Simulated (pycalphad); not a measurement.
Source of the numbers: pycalphad with the COST 507 light-alloy database (1999); pressure 1 atm. The data set is of 1999 and partly superseded. Amounts are mole fractions of atoms.

Compare equilibrium and Scheil-Gulliver solidification of Al-34.92Sn-0.7037Zn (wt.%).

Both start at the liquidus, 611 °C. In full equilibrium the last liquid goes at 226 °C (range 385 K), and at 207 °C the alloy holds fcc + bct (Sn). With no diffusion in the solid (Scheil-Gulliver, steps of 2 K) the liquid lasts to an invariant point at 197 °C (range 414 K), where the last 0.01 of it freezes; the solid then holds fcc 0.89, bct (Sn) 0.11, hcp (Zn) under 0.01.

```
last step ahead of the change, T (°C)  liquid left there  liquid composition there (wt.%)    solids forming below it
-------------------------------------  -----------------  -------------------------------  -------------------------
611                                                 1.00                 34.9 Sn, 0.70 Zn                        fcc
226                                                 0.11                  98.5 Sn, 1.1 Zn             bct (Sn) + fcc
197                                                 0.01                  91.8 Sn, 7.9 Zn  bct (Sn) + fcc + hcp (Zn)
```
Solids once formed stay as they are in this model, so peritectic reactions do not proceed; the changes are located to one step.
